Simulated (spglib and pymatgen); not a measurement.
Ti3Ge: a form to analyse

```
Ti3Ge
1.0
   -5.09962     5.09962     2.57391
    5.09962    -5.09962     2.57391
    5.09962     5.09962    -2.57391
Ti Ge
12 4
Direct
  0.31733   0.29444   0.19139
  0.87406   0.68267   0.97711
  0.10305   0.12594   0.80861
  0.70556   0.89695   0.02289
  0.00945   0.33700   0.38341
  0.37396   0.99055   0.32755
  0.95359   0.62604   0.61659
  0.66300   0.04641   0.67245
  0.97391   0.94135   0.40086
  0.42695   0.02609   0.96744
  0.54049   0.57305   0.59914
  0.05865   0.45951   0.03256
  0.51293   0.76791   0.32804
  0.81511   0.48707   0.25498
  0.43987   0.18489   0.67196
  0.23209   0.56013   0.74502
```

Q: Give the reciprocal lattice vectors (with 2π) and the volume of the Brillouin zone.

A: rows in 1/Å:
```
0.0000  0.6160  1.2206
0.6160  0.0000  1.2206
0.6160  0.6160  0.0000
```

Zone volume 0.9264 Å⁻³.

Q: Reduce the Γ-centred 5×5×5 Monkhorst–Pack mesh by symmetry and time reversal: how many points are left?

A: 21 of 125.

Structure: Materials Project mp-1189044, relaxed with DFT. (spglib and pymatgen; tolerance 0.01 Å.)
